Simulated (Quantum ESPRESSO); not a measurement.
Cs2LiInF6, space group Fm-3m (No. 225):

```
CELL_PARAMETERS angstrom
      0.00000     4.43053     4.43053
      4.43053     0.00000     4.43053
      4.43053     4.43053     0.00000
ATOMIC_POSITIONS crystal
  Cs 0.75000 0.75000 0.75000
  Cs 0.25000 0.25000 0.25000
  Li 0.50000 0.50000 0.50000
  In 0.00000 0.00000 0.00000
  F  0.75894 0.24106 0.24106
  F  0.24106 0.75894 0.75894
  F  0.24106 0.75894 0.24106
  F  0.75894 0.24106 0.75894
  F  0.24106 0.24106 0.75894
  F  0.75894 0.75894 0.24106
```
The cell comes from the Materials Project (a computed structure). It is Cs2LiInF6 in Fm-3m; whether this form has been observed was not checked. Stability against distortions was not tested.

```
site  Wyckoff letter  site symmetry
----  --------------  -------------
Cs                 c           -43m
Li                 b           m-3m
In                 a           m-3m
F                  e            4mm
```

Cores are frozen. Against all-electron runs on small test molecules, this scheme's |Vzz| missed by −6 to +4 % (−29 % in KF) on F.

Q: Where does symmetry force the field gradient to vanish or to be axial, and what does PBE PAW (JTH datasets; density from pw.x of a modified build of Quantum ESPRESSO, gradients reconstructed from it by a script) give?

A: 
| site | by symmetry | Vzz (a.u.) | η_Q |
|---|---|---|---|
| Cs | vanishes (cubic site) | 0 | – |
| Li | vanishes (cubic site) | 0 | – |
| In | vanishes (cubic site) | 0 | – |
| F | axial, η = 0 (an axis of order 3 or more) | 0.999 | 0.00 |
